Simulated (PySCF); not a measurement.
AlCl₂ (SMILES [Cl][Al+][Cl]), charge +1, singlet, at a GFN2-xTB geometry (such geometries of metal compounds can be far from the true shape). Base run: CCSD(T)/cc-pVDZ (PySCF).

Input for PySCF:
```python
from pyscf import gto, scf, cc

mol = gto.Mole()
mol.atom = '''
    Al    0.000000    0.000000    0.000000
    Cl    0.000000    0.000000    1.980111
    Cl   -0.000000   -0.000000   -1.980111
'''
mol.basis = 'cc-pvdz'
mol.charge = 1
mol.spin = 0
mol.verbose = 4
mol.build()

mf = scf.RHF(mol)
mf.kernel()

mycc = cc.CCSD(mf)
mycc.kernel()
et = mycc.ccsd_t()
print('E(CCSD(T)) = %.10f' % (mycc.e_tot + et))
mf.analyze()
```

Variants of this job, named by their change:

```csv
change,ΔE vs base (kcal/mol),MP2 correlation (Eh),CC correlation without the perturbative part (Eh),basis functions
base,0.000,-0.32482,-0.34802,54
method = ccsd,5.48,-0.32482,-0.34802,54
method = mp2,20.04,-0.32482,-,54
cart = on,-7.23,-0.33481,-0.35769,57
frozen = 15,10.39,-0.30690,-0.33205,54
cc.diis_space = 10,0.000,-0.32482,-0.34802,54
frozen = 14,9.97,-0.30756,-0.33270,54
cc.level_shift = 0.2,0.000,-0.32482,-0.34802,54
cc.iterative_damping = 0.8,0.000,-0.32482,-0.34802,54
density fitting = JK and correlation,0.007,-0.32483,-0.34806,54
```
